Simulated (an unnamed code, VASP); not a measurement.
# Cross-check of SiCO between VASP and the unnamed code

One calculation is typed for both programs; each brings its own data sets. How far apart do they land? Of the first pair: The structure shown is frame 165 of the unnamed code's trajectory.

Program: the unnamed code. Level of theory: plane waves, with VASP 6.6.1 beside it; PBEsol. Results are calculated unless marked as measured.

## Step 1: Set-up

The cell holds 30 atoms: 10 Si, 10 O and 10 C. Cell: a = 7.509 Å, b = 7.509 Å, c = 7.509 Å, α = 90.0°, β = 90.0°, γ = 90.0°. Kind glass; density_g_cm3 2.2; melt_temperature_k 3500; route random start, relaxed, short melt, two cooling runs, relaxed.

## Step 2: unnamed code: dynamics, PBEsol

The unnamed code runs on its PAW soft_1 files.

One frame of this run of dynamics is then solved in both programs, so the motion causes no difference.

Input file input.yaml:

```yaml
crystal:
  lattice:
    - [7.5090830355, 0.0, 0.0]
    - [0.0, 7.5090830355, 0.0]
    - [0.0, 0.0, 7.5090830355]
  atoms:
    - { symbol: Si, position: [0.88347991, 0.51028601, 1.12689765] }
    - { symbol: Si, position: [0.15293971, 0.48415579, 0.44743479] }
    - { symbol: Si, position: [0.75366033, 0.10829764, 0.80157111] }
    - { symbol: Si, position: [0.48346542, 1.01746551, 0.46915063] }
    - { symbol: Si, position: [0.25282834, 0.84445371, 0.89468834] }
    - { symbol: Si, position: [0.35696036, 0.70243677, 0.57298647] }
    - { symbol: Si, position: [0.56769528, 0.40618342, 0.55655491] }
    - { symbol: Si, position: [0.1104529, 0.19461284, 1.12859799] }
    - { symbol: Si, position: [-0.03377976, 0.9639647, 0.50291347] }
    - { symbol: Si, position: [0.75970661, 0.22122262, 0.30166972] }
    - { symbol: O, position: [0.33896895, 0.86127294, 0.41418226] }
    - { symbol: O, position: [0.47546844, 0.42048157, 0.7804672] }
    - { symbol: O, position: [0.04319502, 0.37632424, 1.0319786] }
    - { symbol: O, position: [0.77778951, 0.1739492, 0.00190023] }
    - { symbol: O, position: [1.01275175, 0.57337241, 0.30852196] }
    - { symbol: O, position: [0.36455796, 0.09252195, 0.66397148] }
    - { symbol: O, position: [0.55222242, 0.61246333, 0.49795507] }
    - { symbol: O, position: [0.62471716, 0.04045128, 0.30200984] }
    - { symbol: O, position: [0.05948076, 0.32954423, 0.56941466] }
    - { symbol: O, position: [0.3503208, 0.63330476, 0.94971183] }
    - { symbol: C, position: [0.74679425, 0.26668036, 0.60761001] }
    - { symbol: C, position: [0.28466325, 0.28190166, 0.27866385] }
    - { symbol: C, position: [0.39543976, 0.56941147, 0.79633238] }
    - { symbol: C, position: [0.14290054, 0.95878191, 1.09195596] }
    - { symbol: C, position: [0.04643057, 0.98474527, 0.24679418] }
    - { symbol: C, position: [0.91778077, 0.21602504, 0.5274957] }
    - { symbol: C, position: [0.79429339, 0.90102386, 0.67989819] }
    - { symbol: C, position: [0.43717602, 0.96061183, 0.76715639] }
    - { symbol: C, position: [0.60655289, 0.91609987, 0.66275948] }
    - { symbol: C, position: [0.39449917, 0.31546994, 0.40271255] }
kpoints:
  mp_grid: { grid: [1, 1, 1] }
scf:
  occupations: { method: fermi_dirac, width: 0.1 }
  n_extra_bands: 21
hamiltonian:
  xc: pbesol
  pseudopotentials: { kind: paw, paw: { folder: soft_1 }, xc_functional: pbe }
output:
  forces: true
basis:
  ecutwfc: 320
md:
  timestep: 1.5
  n_steps: 495
  ensemble: nvt_langevin
  temperature: 3500
  seed: 0
```

On the command line:

```sh
dft run input.yaml --threads 8 --pin off --max-ram 23552MiB --backend cpu --events-out ev --progress --plain --runs-dir out
```

Numbers of over 12 decimals in the logs are rounded to 6 here.

What it wrote:

```text
Warning: md: disabling space-group detection — thermal motion breaks the input geometry's symmetry, so no spatial operation reduces the k-mesh or symmetrises the density; time reversal is kept, so that k and −k are solved as one point where they differ and the mesh holds both, and exact exchange and, on two spinor components, a DFT+U term hold to it where the run has them: on two components no moment then forms, and  [...]
Warning: basis.ecutwfc = 320 eV is below the records' recommended 420 eV, and the density's cutoff is lower with it unless basis.ecutrho_ratio is high enough to keep the records' density cutoff: compare with a run at a higher cutoff
scf.n_extra_bands = 21 over 70 filled bands (N_el = 140.0): the run solves 91 bands
Engine: dft, aarch64-unknown-linux-gnu
Pseudopotentials: kind: paw
Pseudopotential: Si, paw, valence charge 4, recommended cutoff 420 eV (normal), soft_1/Si.paw
Pseudopotential: O, paw, valence charge 6, recommended cutoff 420 eV (normal), soft_1/O.paw
Pseudopotential: C, paw, valence charge 4, recommended cutoff 420 eV (normal), soft_1/C.paw
Functional definition: PBEsol
  exchange = pbesol_x
  correlation = pbesol_c
Crystal: 30 atoms, lattice volume = 423.410 Å³
Basis set: ecut = 320 eV, 5449 PW (Γ), exchange–correlation on 90×90×90 points (8 copies of the dense FFT grid, shifted against one another)
Bands: 91, of which v1, the nominal top of the filled ones, is band 70 counted from 1 (69 counted from 0)
Symmetry: 1 space group operations
k-points: 1
Non-local potential: Si, projectors of the file, l = 0: 2, l = 1: 2, l = 2: 1
Non-local potential: O, projectors of the file, l = 0: 2, l = 1: 2, l = 2: 1
Non-local potential: C, projectors of the file, l = 0: 2, l = 1: 2, l = 2: 1
PAW form: soft (Blöchl's): semilocal exchange-correlation on the pseudo side does not see the compensation charge
PAW frozen core: Si, regenerated for the run's functional, and the local potential with it (the file was generated under x = pbe(κ = 0.804, μ = 0.219515), c = pbe(β = 0.066725))
PAW frozen core: O, regenerated for the run's functional, and the local potential with it (the file was generated under x = pbe(κ = 0.804, μ = 0.219515), c = pbe(β = 0.066725))
PAW frozen core: C, regenerated for the run's functional, and the local potential with it (the file was generated under x = pbe(κ = 0.804, μ = 0.219515), c = pbe(β = 0.066725))
PAW one-centre angular grid: Si, 110 points (default); XC on 64 Gauss nodes
PAW one-centre angular grid: O, 110 points (default); XC on 64 Gauss nodes
PAW one-centre angular grid: C, 110 points (default); XC on 64 Gauss nodes
Initial density: superposition of atomic densities (chi_scale 0.1, normalization cell, long waves kept (reshape's long-wave potential 0.63 eV rms))
Initial wavefunctions: pseudopotential atomic-orbital guess
Functional: x = pbesol(κ = 0.804, μ = 0.123457), c = pbesol(β = 0.046)
SCF iter   1: F=—  HF=-14295.187400 eV  |F-HF|=—  |Δ(HF+E_count)|=         —  Δρ=1.05e-1  dr2=9.26e1  ethr=3.10e-3  ⟨swp⟩=7.0  Hψ=453  notcnv=0  defer=3
preconditioner: auto → LDOS  [insulator: Δε(μ)=0.310 eV  Ē_g=11.868 eV  σ=0.100 eV  W_gap=0.65  n_scr=80 (ndim 8)  ℏωp=21.4 eV  f_vac=0.075  D(μ)=6.15/eV (n_scr^D=26)  ε∞_Penn≈4.2  β→1.0]
SCF iter   2: F=—  HF=-14288.878363 eV  |F-HF|=—  |Δ(HF+E_count)|=    6.31e0  Δρ=9.42e-2  dr2=8.24e1  ethr=3.10e-3  ⟨swp⟩=7.0  Hψ=284  notcnv=0  defer=7
SCF iter   3: F=—  HF=-14275.210912 eV  |F-HF|=—  |Δ(HF+E_count)|=    1.37e1  Δρ=2.69e-2  dr2=6.98e0  ethr=3.10e-3  ⟨swp⟩=4.0  Hψ=265  notcnv=0  defer=5
SCF iter   4: F=—  HF=-14274.024692 eV  |F-HF|=—  |Δ(HF+E_count)|=    1.19e0  Δρ=1.53e-2  dr2=2.15e0  ethr=3.10e-3  ⟨swp⟩=3.0  Hψ=174  notcnv=0  defer=8
SCF iter   5: F=—  HF=-14273.661023 eV  |F-HF|=—  |Δ(HF+E_count)|=   3.64e-1  Δρ=7.05e-3  dr2=3.76e-1  ethr=1.53e-3  ⟨swp⟩=4.0  Hψ=163  notcnv=0  defer=8
SCF iter   6: F=—  HF=-14273.611892 eV  |F-HF|=—  |Δ(HF+E_count)|=   4.91e-2  Δρ=3.47e-3  dr2=7.57e-2  ethr=2.69e-4  ⟨swp⟩=6.0  Hψ=187  notcnv=0  defer=4
SCF iter   7: F=—  HF=-14273.600608 eV  |F-HF|=—  |Δ(HF+E_count)|=   1.13e-2  Δρ=1.23e-3  dr2=1.00e-2  ethr=5.41e-5  ⟨swp⟩=2.0  Hψ=136  notcnv=0  defer=4
SCF iter   8: F=—  HF=-14273.599330 eV  |F-HF|=—  |Δ(HF+E_count)|=   1.28e-3  Δρ=4.72e-4  dr2=1.18e-3  ethr=7.15e-6  ⟨swp⟩=2.0  Hψ=143  notcnv=0  defer=4
SCF iter   9: F=—  HF=-14273.599227 eV  |F-HF|=—  |Δ(HF+E_count)|=   1.03e-4  Δρ=2.23e-4  dr2=1.66e-4  ethr=8.44e-7  ⟨swp⟩=2.0  Hψ=118  notcnv=0  defer=4
[...]
SCF iter   6: F=—  HF=-14268.082831 eV  |F-HF|=—  |Δ(HF+E_count)|=   4.09e-5  Δρ=7.47e-5  dr2=3.36e-5  ethr=1.21e-7  ⟨swp⟩=2.0  Hψ=155  notcnv=0  defer=5
SCF iter   7: F=—  HF=-14268.082870 eV  |F-HF|=—  |Δ(HF+E_count)|=   3.96e-5  Δρ=2.76e-5  dr2=4.71e-6  ethr=2.40e-8  ⟨swp⟩=2.0  Hψ=147  notcnv=0  defer=5
SCF iter   8: F=—  HF=-14268.082865 eV  |F-HF|=—  |Δ(HF+E_count)|=   5.24e-6  Δρ=1.59e-5  dr2=1.35e-6  ethr=3.37e-9  ⟨swp⟩=2.0  Hψ=149  notcnv=0  defer=5
SCF iter   9: F=—  HF=-14268.082866 eV  |F-HF|=—  |Δ(HF+E_count)|=   6.28e-7  Δρ=5.56e-6  dr2=1.88e-7  ethr=9.62e-10  ⟨swp⟩=2.0  Hψ=147  notcnv=0  defer=5
SCF iter  10: F=—  HF=-14268.082866 eV  |F-HF|=—  |Δ(HF+E_count)|=   1.70e-7  Δρ=2.60e-6  dr2=4.05e-8  ethr=1.34e-10  ⟨swp⟩=2.0  Hψ=135  notcnv=0  defer=5
SCF iter  11: F=-14268.082866 eV  HF=-14268.082866 eV  |F-HF|=3.77e-9  |Δ(HF+E_count)|=   3.61e-8  Δρ=1.41e-6  dr2=1.30e-8  ethr=2.14e-11  ⟨swp⟩=5.0  Hψ=316  notcnv=0
SCF 60 converged in 11 iterations: F = -14268.082866 eV  dr2 = 1.30e-8
md step    59: t =    88.50 fs  T =  2312.8 K  F+E_penalty+E_count = -14268.08286585 eV  E_kin = 8.968575 eV  (11 SCF iters)
[...]
md step    60: t =    90.00 fs  T =  2365.7 K  F+E_penalty+E_count = -14268.04994573 eV  E_kin = 9.173650 eV  (11 SCF iters)
[...]
md step    61: t =    91.50 fs  T =  2227.4 K  F+E_penalty+E_count = -14267.75888459 eV  E_kin = 8.637272 eV  (8 SCF iters)
[...]
md step    62: t =    93.00 fs  T =  2198.9 K  F+E_penalty+E_count = -14267.45546309 eV  E_kin = 8.527065 eV  (8 SCF iters)
[...]
md step    63: t =    94.50 fs  T =  2271.4 K  F+E_penalty+E_count = -14267.37706786 eV  E_kin = 8.808088 eV  (9 SCF iters)
SCF iter   1: F=—  HF=-14267.496626 eV  |F-HF|=—  |Δ(HF+E_count)|=         —  Δρ=1.07e-3  dr2=4.62e-3  ethr=3.91e-5  ⟨swp⟩=5.0  Hψ=284  notcnv=0  defer=5
preconditioner: auto → Resta (q_TF=auto, 2.269 Å⁻¹)  ε∞=4.7  [insulator: Δε(μ)=0.747 eV  Ē_g=11.115 eV  σ=0.100 eV  W_gap=0.95  n_scr=80 (ndim 8)  ℏωp=21.4 eV  f_vac=0.101  D(μ)=0.96/eV (n_scr^D=0)  ε∞_Penn≈4.7]
SCF iter   2: F=—  HF=-14267.495702 eV  |F-HF|=—  |Δ(HF+E_count)|=   9.25e-4  Δρ=5.14e-4  dr2=7.69e-4  ethr=3.30e-6  ⟨swp⟩=2.0  Hψ=163  notcnv=0  defer=5
SCF iter   3: F=—  HF=-14267.495569 eV  |F-HF|=—  |Δ(HF+E_count)|=   1.33e-4  Δρ=2.42e-4  dr2=2.10e-4  ethr=5.49e-7  ⟨swp⟩=3.0  Hψ=156  notcnv=0  defer=5
SCF iter   4: F=—  HF=-14267.495538 eV  |F-HF|=—  |Δ(HF+E_count)|=   3.07e-5  Δρ=1.22e-4  dr2=6.28e-5  ethr=1.50e-7  ⟨swp⟩=3.0  Hψ=150  notcnv=0  defer=5
SCF iter   5: F=—  HF=-14267.495997 eV  |F-HF|=—  |Δ(HF+E_count)|=   4.59e-4  Δρ=2.95e-5  dr2=4.16e-6  ethr=4.49e-8  ⟨swp⟩=2.0  Hψ=131  notcnv=0  defer=5
SCF iter   6: F=—  HF=-14267.495980 eV  |F-HF|=—  |Δ(HF+E_count)|=   1.67e-5  Δρ=1.21e-5  dr2=8.59e-7  ethr=2.97e-9  ⟨swp⟩=2.0  Hψ=155  notcnv=0  defer=5
SCF iter   7: F=—  HF=-14267.495980 eV  |F-HF|=—  |Δ(HF+E_count)|=   9.38e-8  Δρ=5.68e-6  dr2=1.80e-7  ethr=6.13e-10  ⟨swp⟩=2.0  Hψ=149  notcnv=0  defer=5
SCF iter   8: F=—  HF=-14267.495980 eV  |F-HF|=—  |Δ(HF+E_count)|=   5.05e-8  Δρ=2.44e-6  dr2=3.12e-8  ethr=1.28e-10  ⟨swp⟩=2.0  Hψ=156  notcnv=0  defer=5
SCF iter   9: F=-14267.495980 eV  HF=-14267.495980 eV  |F-HF|=2.15e-10  |Δ(HF+E_count)|=   1.47e-8  Δρ=1.50e-6  dr2=1.06e-8  ethr=2.14e-11  ⟨swp⟩=4.0  Hψ=288  notcn
```

Elapsed: 5 min, on 8 threads of Arm Neoverse V1, shared host; peak memory 0.42 GiB.

(Part 1 of 3 ends here.)

[Lines on the potential files, build, host, timing and source positions are cut from VASP's logs without a mark.]

[Logs are printed without paths, hosts, clocks, repeated set-up lines and the standing remarks that a program may print on its own settings, such as how far it seeks lower states.]

[Hosts, paths, dates, database ids (printed as entryN), source tags and the programs' standing remarks are cut or masked in the printed files.]

[VASP runs that did not converge can be left out without a line of their own.]
